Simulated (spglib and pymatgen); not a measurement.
KSb$_{4}$F$_{13}$: one structure

```
CELL_PARAMETERS angstrom
     -4.71127     4.71127     3.16915
      4.71127    -4.71127     3.16915
      4.71127     4.71127    -3.16915
ATOMIC_POSITIONS crystal
  K  0.50000 0.50000 0.00000
  Sb 0.30029 0.02690 0.32307
  Sb 0.02278 0.69971 0.72661
  Sb 0.70383 0.97722 0.67693
  Sb 0.97310 0.29617 0.27339
  F  0.87142 0.00265 0.33065
  F  0.45923 0.12858 0.13123
  F  0.67200 0.54077 0.66935
  F  0.99735 0.32800 0.86877
  F  0.08733 0.01412 0.77701
  F  0.68968 0.91267 0.92679
  F  0.23711 0.31032 0.22299
  F  0.98588 0.76289 0.07321
  F  0.75000 0.25000 0.50000
  F  0.96317 0.68015 0.44680
  F  0.48363 0.03683 0.71698
  F  0.23335 0.51637 0.55320
  F  0.31985 0.76665 0.28302
```

### Question
Give the reciprocal lattice vectors (with 2π) and the volume of the Brillouin zone.

### Answer
rows in 1/Å:
```
0.0000  0.6668  0.9913
0.6668  0.0000  0.9913
0.6668  0.6668  0.0000
```

Zone volume 0.8816 Å⁻³.

### Question
Reduce the Γ-centred 8×8×8 Monkhorst–Pack mesh by symmetry and time reversal: how many points are left?

### Answer
78 of 512.

Coordinates from mp-27211 of the Materials Project (computed, not measured). Analysis: spglib and pymatgen, 0.01 Å.
